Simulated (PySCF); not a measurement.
Gas-phase reaction: GeHCl3 + 3 HCl ⇌ GeH4 + 6 Cl

Method: PySCF energies plus ideal-gas RRHO corrections (1 bar). † marks an energy on the PBE0/def2-TZVP geometry and frequencies. MP2 and CCSD(T) freeze the core. Open shells (unrestricted): Cl (multiplicity 2); the rest are closed-shell singlets. Spin-orbit splitting is ignored; it lowers the true energy and changes the entropy of Cl. Ge: all electrons, no relativistic terms. MP2 isn't extrapolated to the basis-set limit. CCSD(T) isn't extrapolated to the basis-set limit.

MP2/def2-SVP† gives ΔH°(298 K) = 1357 kJ.

Task: What do PBE0/def2-QZVP†, LDA/def2-TZVP†, CCSD(T)/def2-TZVPP† give?

Result: PBE0/def2-QZVP†: 1457 kJ; LDA/def2-TZVP†: 1718 kJ; CCSD(T)/def2-TZVPP†: 1406 kJ. For scale, ΔH°(298 K) is 1357 kJ at this level, 1471 kJ at ωB97M-V/def2-TZVP†, and runs from 894 to 1718 kJ over the 20 levels computed.
